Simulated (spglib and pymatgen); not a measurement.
The cell below is in an arbitrary setting: basis, origin, orientation and order of atoms are not standard.

```
P3Pd
1.0
    2.53173    11.04847     2.59633
    6.55356    -1.96551     1.97355
    2.00947    -5.69218    -3.77735
P Pd
12 4
Direct
  0.31823   0.25955   0.41748
  0.45313   0.03012   0.18805
  0.08880   0.62388   0.32449
  0.81900   0.89368   0.05469
  0.18333   0.03012   0.64845
  0.58957   0.25955   0.96016
  0.45467   0.75878   0.91979
  0.58957   0.52935   0.69036
  0.81900   0.16502   0.78335
  0.08880   0.89522   0.05315
  0.72447   0.75878   0.45939
  0.31823   0.52935   0.14768
  0.95390   0.89445   0.55392
  0.95390   0.39445   0.05392
  0.45390   0.39445   0.05392
  0.45390   0.89445   0.55392
```

Problem. Determine the space group and list the independent atoms.

Solution. Cubic, point group m-3, Pearson symbol cI32; the primitive cell holds 16 atoms. Sites, in one of the equivalent choices of origin:

Space group Im-3 (No. 204); a = b = c = 8.2225 Å, α = β = γ = 90.00°

```json
[
 {"atom": "P", "site": "24g", "symmetry": "m..", "x": "0.0000", "y": "0.3643", "z": "0.1349"},
 {"atom": "Pd", "site": "8c", "symmetry": ".-3.", "x": "0.2500", "y": "0.2500", "z": "0.2500"}
]
```

Structure: Materials Project mp-1021498, relaxed with DFT. Analysis: spglib and pymatgen, 0.01 Å.
